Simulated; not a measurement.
## Input and output of a self-consistent single point for LaCO (P1, 6 atoms in the cell) (unnamed code)

Method: LDA (PW92), PAW files made with PBE (plane waves; the unnamed code).

The input file:

Input for the unnamed code:
```yaml
crystal:
  lattice:
    - [3.545570, -2.005575, 0.000000]
    - [3.545570, 2.005575, 0.000000]
    - [-0.680263, 0.000000, 7.335796]
  atoms:
    - { symbol: La, position_ang: [1.986330, 0.033644, 2.103224] }
    - { symbol: La, position_ang: [4.394152, -0.017785, 5.137515] }
    - { symbol: C, position_ang: [-0.328747, 0.136909, 6.824051] }
    - { symbol: C, position_ang: [6.767458, -0.059261, 0.565641] }
    - { symbol: O, position_ang: [4.432465, -0.109807, 2.753623] }
    - { symbol: O, position_ang: [1.980974, 0.016301, 4.623327] }
kpoints:
  mp_grid: { grid: [6, 6, 3] }
hamiltonian:
  xc: lda
  pseudopotentials: { paw: { folder: ./paw }, kind: paw }
scf:
  occupations: { method: fixed }
output:
  forces: true
  eigenvalues: true
  stress: true
```

Output, abridged:

```
WARN basis.ecutwfc = 420 eV, the default
Pseudopotentials: kind: paw
Pseudopotential: La, paw, valence charge 11
Pseudopotential: C, paw, valence charge 4
Pseudopotential: O, paw, valence charge 6
Crystal: 6 atoms, lattice volume = 104.328 Å³
Basis set: ecut = 420 eV, 2049 PW (Γ)
Bands: 27, of which v1, the nominal top of the filled ones, is band 21 counted from 1 (20 counted from 0)
Symmetry: 1 space group operations
Space group: P1 (ITA 1), of the structure as read, at distance tolerance 4.7e-5 Å
k-points: 56 of 108 (time reversal used)
PAW frozen core: La, regenerated for the run's functional, and the local potential with it
PAW frozen core: C, regenerated for the run's functional, and the local potential with it
PAW frozen core: O, regenerated for the run's functional, and the local potential with it
Initial density: superposition of atomic densities (chi_scale 0.1, normalization cell, long waves kept (reshape's long-wave potential 0.19 eV rms))
Initial wavefunctions: pseudopotential atomic-orbital guess
Eigensolver: davidson
Functional: x = slater, c = lda
SCF iter   1: F=—  HF=-13757.693211 eV  |F-HF|=—  |Δ(HF+E_count)|=         —  Δρ=9.15e-2  dr2=1.04e1  ethr=3.10e-3  ⟨swp⟩=4.1  Hψ=6149  notcnv=0  defer=189
all-band conjugate gradients solve this SCF's bands
preconditioner: auto → Resta (q_TF=auto, 2.344 Å⁻¹)
SCF iter   2: F=—  HF=-13755.586145 eV  |F-HF|=—  |Δ(HF+E_count)|=    2.11e0  Δρ=4.51e-2  dr2=2.14e0  ethr=3.10e-3  ⟨swp⟩=5.1  Hψ=4419  notcnv=0  defer=187
SCF iter   3: F=—  HF=-13755.182436 eV  |F-HF|=—  |Δ(HF+E_count)|=   4.04e-1  Δρ=1.97e-2  dr2=4.32e-1  ethr=3.10e-3  ⟨swp⟩=2.9  Hψ=3357  notcnv=0  defer=160
SCF iter   4: F=—  HF=-13755.094336 eV  |F-HF|=—  |Δ(HF+E_count)|=   8.81e-2  Δρ=8.47e-3  dr2=1.16e-1  ethr=1.03e-3  ⟨swp⟩=4.6  Hψ=2355  notcnv=0  defer=224
SCF iter   5: F=—  HF=-13755.069354 eV  |F-HF|=—  |Δ(HF+E_count)|=   2.50e-2  Δρ=2.04e-3  dr2=7.94e-3  ethr=2.76e-4  ⟨swp⟩=3.9  Hψ=2418  notcnv=0  defer=224
SCF iter   6: F=—  HF=-13755.069345 eV  |F-HF|=—  |Δ(HF+E_count)|=   9.01e-6  Δρ=1.33e-3  dr2=2.41e-3  ethr=1.89e-5  ⟨swp⟩=3.4  Hψ=2639  notcnv=0  defer=224
SCF iter   7: F=—  HF=-13755.069032 eV  |F-HF|=—  |Δ(HF+E_count)|=   3.13e-4  Δρ=2.48e-4  dr2=6.74e-5  ethr=5.73e-6  ⟨swp⟩=2.3  Hψ=2179  notcnv=0  defer=224
SCF iter   8: F=—  HF=-13755.069060 eV  |F-HF|=—  |Δ(HF+E_count)|=   2.82e-5  Δρ=1.23e-4  dr2=1.58e-5  ethr=1.61e-7  ⟨swp⟩=2.0  Hψ=2656  notcnv=0  defer=224
SCF iter   9: F=—  HF=-13755.069060 eV  |F-HF|=—  |Δ(HF+E_count)|=   3.96e-7  Δρ=5.48e-5  dr2=3.15e-6  ethr=3.77e-8  ⟨swp⟩=2.0  Hψ=2191  notcnv=0  defer=224
SCF iter  10: F=—  HF=-13755.069060 eV  |F-HF|=—  |Δ(HF+E_count)|=   2.08e-8  Δρ=1.44e-5  dr2=2.48e-7  ethr=7.50e-9  ⟨swp⟩=2.0  Hψ=1929  notcnv=0  defer=224
SCF iter  11: F=-13755.069060 eV  HF=-13755.069060 eV  |F-HF|=1.86e-8  |Δ(HF+E_count)|=   5.51e-8  Δρ=5.44e-6  dr2=3.58e-8  ethr=2.38e-10  ⟨swp⟩=18.8  Hψ=11176  notcnv=0
SCF 1 converged in 11 iterations: F = -13755.069060 eV  dr2 = 3.58e-8
SCF converged after 11 iterations
Free energy (F): -13755.069060 eV
Harris-Foulkes:  -13755.069060 eV  (|F-HF|=1.86e-8)
Internal energy: -13755.069060 eV  (E = F + TS)
E sigma→0 (E₀):  -13755.069060 eV
Fermi energy:    7.153322 eV
--- Per-component energies (eV) ---
  E_band       = -100.000155
  E_kinetic    = 872.042111
  E_local      = -1753.356635  (includes V_loc(G=0)·N_el)
  E_nonlocal   = 341.585401
  E_hartree    = 640.663845
  E_xc         = -515.993701
  E_vxc        = -583.578012  (∫ρ·V_xc dr)
  E_paw        = -10975.640740  (= ΣΔE_a)
  E_vpaw       = -258.019628  (= ΣTr[D̂ρ^β])
  E_aug_tail   = 0.001581  (compensation charges beyond the density's cutoff)
  E_ewald      = -2365.334083
  E_core_change = 0.963160  (= ΣΔE_core)
  E_smearing   = -0.000000  (= −TS)
  E_closure    = -0.000000  (closes the sum)
  Σ components = -13755.069060   (vs F -13755.069060, Δ=0.00e0)
--- Forces (eV/Å), atoms counted from 1 ---
  atom   1  La     0.45982983    -0.58534214     0.24499459
  atom   2  La    -0.23311208     0.16242815     0.40619694
  atom   3  C     -1.38580155    -0.54924246     1.85723637
  atom   4  C      1.25305109     0.38880967    -1.96207683
  atom   5  O     -0.53219828     0.71483049     0.15950835
  atom   6  O      0.43819580    -0.13147049    -0.70584156
  max |Σ_I F_I| component: 3.52e-5 eV/Å
--- Stress (GPa, compression-positive) ---
       -7.183857      -0.826653       1.599117
       -0.826653      -4.043153      -0.001487
        1.599117      -0.001487      -8.324710
  P = ⅓ Tr σ = -6.5172 GPa (-65.172 kbar)
  The stress holds the Pulay correction. Without it, at fixed plane waves, as pw.x and ABINIT print it: P = -6.7940 GPa
--- Band table (eV; the first three rows and the last of 56) ---
  k-point 0: bands = ["-22.9284", "-22.7171", "-9.5021", "-8.4271", "-6.5707", "-6.3746", "-6.3068", "-6.1915", "-6.1708", "-5.8344", "-3.9527", "3.7521", "4.6527", "4.7992", "4.8030", "4.9355", "5.0615", "6.2101", "6.4035", "6.7296", "6.8230", [...]
  k-point 1: bands = ["-22.9263", "-22.7194", "-9.4851", "-8.4288", "-6.6011", "-6.4740", "-6.3576", "-6.1968", "-6.1761", "-5.5993", "-4.0234", "3.8676", "4.5647", "4.6920", "4.8447", "5.0507", "5.1505", "5.6561", "6.5684", "6.8283", "7.0864", [...]
  k-point 2: bands = ["-22.9016", "-22.6984", "-9.6108", "-8.8501", "-6.7598", "-6.5391", "-6.3081", "-6.2662", "-5.8981", "-5.3045", "-4.0016", "3.4972", "4.6975", "4.9256", "5.0587", "5.1766", "5.4096", "5.8899", "6.3783", "6.6102", "6.8922", [...]
  k-point 55: bands = ["-22.8270", "-22.6514", "-9.9619", "-9.6582", "-6.7479", "-6.6445", "-6.4269", "-6.3925", "-5.4249", "-5.0137", "-3.9104", "3.6999", "4.5671", "5.0482", "5.3686", "5.5222", "5.7028", "6.1103", "6.4256", "6.4684", "6.9745", [...]
```

The run converged in 11 iterations.

The starting cell comes from a database of computed structures (which also holds hypothetical and non-ambient phases and stackings), without a prior relaxation at this level. Its atoms were displaced at random from the sites of space group no. 12. With a pressure of about -7 GPa the cell is away from its equilibrium volume at this level. Forces in this geometry exceed 1 eV/Å. The unnamed code's pressure includes its estimate of the finite-basis (Pulay) stress.
